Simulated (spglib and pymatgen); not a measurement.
```cif
data_In2Ni4Tm4
_chemical_formula_sum 'Tm4 In2 Ni4'
_space_group_name_H-M_alt 'Cmmm'
_space_group_IT_number 65
_space_group_name_Hall '-C 2 2'
_cell_length_a 3.84575
_cell_length_b 14.05752
_cell_length_c 3.57728
_cell_angle_alpha 90.000
_cell_angle_beta 90.000
_cell_angle_gamma 90.000
loop_
_atom_site_label
_atom_site_type_symbol
_atom_site_symmetry_multiplicity
_atom_site_Wyckoff_symbol
_atom_site_fract_x
_atom_site_fract_y
_atom_site_fract_z
_atom_site_occupancy
Tm1 Tm 4 j 0.50000 0.13945 0.50000 1
In1 In 2 a 0.00000 0.00000 0.00000 1
Ni1 Ni 4 i 0.00000 0.19893 0.00000 1
```

### Question
Describe the stacking of atomic layers parallel to (001) and the surface mesh of an ideal cut.

### Answer
Surface mesh 3.846 Å × 7.287 Å, angle 105.3°, area 27.03 Å². The stacking repeats (up to a lateral shift) every 3.577 Å. Layers (atoms within 0.1 Å grouped), per mesh:

```tsv
layer	height (Å)	atoms	gap to next (Å)
1	0.00	Tm2	1.79
2	1.79	In Ni2	1.79
```

The structure is the DFT-relaxed one (GGA, GGA+U or r2SCAN) of Materials Project entry mp-1068283. Worked out with spglib and pymatgen to 0.01 Å.
